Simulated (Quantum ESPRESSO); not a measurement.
Ba₂LuNbO₆, space group Fm-3m (No. 225):

```
Ba2LuNbO6
1.0
    0.00000     4.20116     4.20116
    4.20116     0.00000     4.20116
    4.20116     4.20116     0.00000
Ba Lu Nb O
2 1 1 6
Direct
  0.75000   0.75000   0.75000
  0.25000   0.25000   0.25000
  0.50000   0.50000   0.50000
  0.00000   0.00000   0.00000
  0.75500   0.24500   0.75500
  0.24500   0.75500   0.24500
  0.75500   0.24500   0.24500
  0.24500   0.75500   0.75500
  0.75500   0.75500   0.24500
  0.24500   0.24500   0.75500
```
The cell was made here from a computed Materials Project entry: O5 and its equivalents moved by 0.04 Å along (0.00, -1.00, 0.00), space group kept. The parent is Ba2LuNbO6 in Fm-3m; whether this form has been observed was not checked. Stability against distortions was not tested. The run has no spin polarisation.

```tsv
site	Wyckoff letter	site symmetry
Ba	c	-43m
Lu	b	m-3m
Nb	a	m-3m
O	e	4mm
```

Cores are frozen. Against all-electron runs on small test molecules, this scheme's |Vzz| missed by −2 to +6 % on O.

Where does symmetry force the field gradient to vanish or to be axial, and what does the PAW reconstruction of the field gradient on a scalar-relativistic PBE ground state (a modified build of Quantum ESPRESSO, JTH datasets) give?


```json
[
 {"site": "Ba", "by symmetry": "vanishes (cubic site)", "Vzz (a.u.)": "0", "η_Q": "–"},
 {"site": "Lu", "by symmetry": "vanishes (cubic site)", "Vzz (a.u.)": "0", "η_Q": "–"},
 {"site": "Nb", "by symmetry": "vanishes (cubic site)", "Vzz (a.u.)": "0", "η_Q": "–"},
 {"site": "O", "by symmetry": "axial, η = 0 (an axis of order 3 or more)", "Vzz (a.u.)": "-0.041", "η_Q": "0.00"}
]
```
